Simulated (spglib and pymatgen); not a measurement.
**Ho$_{2}$As$_{7}$Rh$_{12}$: a form to analyse**

Space group P-3 (No. 147); a = b = 9.886 Å, c = 3.897 Å, α = β = 90.00°, γ = 120.00°

```tsv
atom	site	symmetry	x	y	z
Ho	2d	3..	0.3333	0.6667	0.2480
As	1b	-3..	0.0000	0.0000	0.5000
As	6g	1	0.4059	0.1182	0.2492
Rh	6g	1	0.6187	0.0673	0.2508
Rh	6g	1	0.1142	0.2638	0.2457
```

Task: Compute the powder pattern for neutron radiation (λ = 1.5401 Å).

Result: Simulated powder pattern, neutron, λ = 1.5401 Å (kinematic, ideal powder, no thermal factors, coherent scattering alone; the 30 strongest lines at most, above 1 %, up to 2θ = 90°):

```json
[
 {"2θ (°)": "36.03", "I/Imax (%)": "100", "hkl": "(2 1 -3 1)+(3 -2 -1 1)"},
 {"2θ (°)": "36.31", "I/Imax (%)": "8.9", "hkl": "(2 2 -4 0)"},
 {"2θ (°)": "39.08", "I/Imax (%)": "12", "hkl": "(3 0 -3 1)+(0 3 -3 1)"},
 {"2θ (°)": "42.17", "I/Imax (%)": "8.6", "hkl": "(4 0 -4 0)"},
 {"2θ (°)": "44.64", "I/Imax (%)": "28", "hkl": "(4 -1 -3 1)+(1 3 -4 1)"},
 {"2θ (°)": "46.16", "I/Imax (%)": "9.3", "hkl": "(3 2 -5 0)+(2 3 -5 0)"},
 {"2θ (°)": "46.55", "I/Imax (%)": "27", "hkl": "(0002)"},
 {"2θ (°)": "48.47", "I/Imax (%)": "15", "hkl": "(0 4 -4 1)+(4 0 -4 1)"},
 {"2θ (°)": "48.68", "I/Imax (%)": "46", "hkl": "(1 4 -5 0)+(4 1 -5 0)"},
 {"2θ (°)": "52.08", "I/Imax (%)": "15", "hkl": "(3 2 -5 1)+(5 -3 -2 1)"},
 {"2θ (°)": "54.40", "I/Imax (%)": "6.1", "hkl": "(5 -4 -1 1)+(4 1 -5 1)"},
 {"2θ (°)": "58.84", "I/Imax (%)": "6.7", "hkl": "(0 5 -5 1)+(5 0 -5 1)"},
 {"2θ (°)": "61.49", "I/Imax (%)": "8.3", "hkl": "(4 -1 -3 2)+(1 3 -4 2)"},
 {"2θ (°)": "62.04", "I/Imax (%)": "11", "hkl": "(6 -4 -2 1)+(4 2 -6 1)"},
 {"2θ (°)": "64.61", "I/Imax (%)": "16", "hkl": "(4 0 -4 2)+(0 4 -4 2)"},
 {"2θ (°)": "65.14", "I/Imax (%)": "5.0", "hkl": "(6 -1 -5 1)+(5 1 -6 1)"},
 {"2θ (°)": "68.34", "I/Imax (%)": "6.4", "hkl": "(5 2 -7 0)+(2 5 -7 0)"},
 {"2θ (°)": "69.64", "I/Imax (%)": "41", "hkl": "(1 4 -5 2)+(5 -1 -4 2)"},
 {"2θ (°)": "71.14", "I/Imax (%)": "15", "hkl": "(7 -3 -4 1)+(4 3 -7 1)"},
 {"2θ (°)": "73.55", "I/Imax (%)": "7.6", "hkl": "(5 0 -5 2)+(0 5 -5 2)"},
 {"2θ (°)": "76.92", "I/Imax (%)": "7.6", "hkl": "(7 -6 -1 1)+(6 1 -7 1)"},
 {"2θ (°)": "78.04", "I/Imax (%)": "11", "hkl": "(5 3 -8 0)+(7 0 -7 0)"},
 {"2θ (°)": "79.40", "I/Imax (%)": "29", "hkl": "(3 -2 -1 3)+(2 1 -3 3)"},
 {"2θ (°)": "82.58", "I/Imax (%)": "37", "hkl": "(5 3 -8 1)+(8 -5 -3 1)"},
 {"2θ (°)": "84.89", "I/Imax (%)": "6.5", "hkl": "(7 -4 -3 2)+(4 3 -7 2)"},
 {"2θ (°)": "85.01", "I/Imax (%)": "11", "hkl": "(1 3 -4 3)+(4 -1 -3 3)"},
 {"2θ (°)": "85.38", "I/Imax (%)": "4.9", "hkl": "(8 -2 -6 1)+(2 6 -8 1)"},
 {"2θ (°)": "85.54", "I/Imax (%)": "13", "hkl": "(1 7 -8 0)+(7 1 -8 0)"},
 {"2θ (°)": "86.75", "I/Imax (%)": "9.7", "hkl": "(2 5 -7 2)+(7 -2 -5 2)"},
 {"2θ (°)": "87.80", "I/Imax (%)": "6.6", "hkl": "(4 0 -4 3)+(0 4 -4 3)"}
]
```

Coordinates from mp-1224190 of the Materials Project (computed, not measured). Analysis: spglib and pymatgen, 0.01 Å.
